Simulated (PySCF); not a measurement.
Gas-phase reaction: CH₂F + CF₃ → CH₂FCF₃

Computed with PySCF and rigid-rotor harmonic-oscillator thermochemistry at 1 bar. † marks an energy on the PBE0/def2-TZVP geometry and frequencies. MP2 and CCSD(T) freeze the core. Open shells (unrestricted): CH₂F (multiplicity 2), CF₃ (multiplicity 2); the rest are closed-shell singlets. CH₂F: computed as isolated molecules; such fragments, hydroxides, amides, oligomers or adducts are transient or little studied in the gas. MP2 isn't extrapolated to the basis-set limit. CCSD(T) isn't extrapolated to the basis-set limit.

MP2/def2-SVP† gives ΔH°(298 K) = -413 kJ.

Q: What do CCSD(T)/def2-TZVPP†, MP2/def2-TZVPP†, ωB97X-V/def2-TZVP† give?

A: CCSD(T)/def2-TZVPP†: -405 kJ; MP2/def2-TZVPP†: -417 kJ; ωB97X-V/def2-TZVP†: -407 kJ. For scale, ΔH°(298 K) is -413 kJ at this level, -413 kJ at ωB97M-V/def2-TZVP†, and runs from -472 to -293 kJ over the 20 levels computed.
